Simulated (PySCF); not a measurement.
Gas-phase reaction: 3 SnH2F2 + O3 = 3 SnO + 6 HF

Method: PySCF energies plus ideal-gas RRHO corrections (1 bar). † marks an energy on the PBE0/def2-TZVP geometry and frequencies; other levels use their own. All species are closed-shell singlets. Sn: scalar-relativistic def2 core potential, no spin-orbit coupling. SnH2F2: computed as isolated molecules; such fragments, hydroxides, amides, oligomers or adducts are transient or little studied in the gas. The harmonic model lacks anharmonicity and excited electronic states, which grow with temperature; levels with a mode under 35 cm⁻¹ are left out. Strong static correlation: O3.

ΔH° and ΔS° at 298 K: M06-2X/def2-TZVP† -140 kJ, 624 J/K; PBE/def2-SVP -75 kJ, 621 J/K; PBE0/def2-QZVP† -205 kJ, 624 J/K; PBE0/def2-TZVP -170 kJ, 624 J/K; r2SCAN/def2-TZVP† -127 kJ, 624 J/K.

Task: With the heat capacities included, give log10 K (1 bar) at 600, 800, 1000, 1400, 2500 K from M06-2X/def2-TZVP†, PBE/def2-SVP, PBE0/def2-QZVP†, PBE0/def2-TZVP, r2SCAN/def2-TZVP†.

Result: 
```json
[
 {"T (K)": "600", "M06-2X/def2-TZVP†": "44.8", "PBE/def2-SVP": "39.1", "PBE0/def2-QZVP†": "50.5", "PBE0/def2-TZVP": "47.4", "r2SCAN/def2-TZVP†": "43.7"},
 {"T (K)": "800", "M06-2X/def2-TZVP†": "41.7", "PBE/def2-SVP": "37.3", "PBE0/def2-QZVP†": "45.9", "PBE0/def2-TZVP": "43.6", "r2SCAN/def2-TZVP†": "40.8"},
 {"T (K)": "1000", "M06-2X/def2-TZVP†": "39.7", "PBE/def2-SVP": "36.1", "PBE0/def2-QZVP†": "43.1", "PBE0/def2-TZVP": "41.2", "r2SCAN/def2-TZVP†": "39.0"},
 {"T (K)": "1400", "M06-2X/def2-TZVP†": "37.1", "PBE/def2-SVP": "34.5", "PBE0/def2-QZVP†": "39.6", "PBE0/def2-TZVP": "38.3", "r2SCAN/def2-TZVP†": "36.6"},
 {"T (K)": "2500", "M06-2X/def2-TZVP†": "33.7", "PBE/def2-SVP": "32.1", "PBE0/def2-QZVP†": "35.0", "PBE0/def2-TZVP": "34.3", "r2SCAN/def2-TZVP†": "33.4"}
]
```
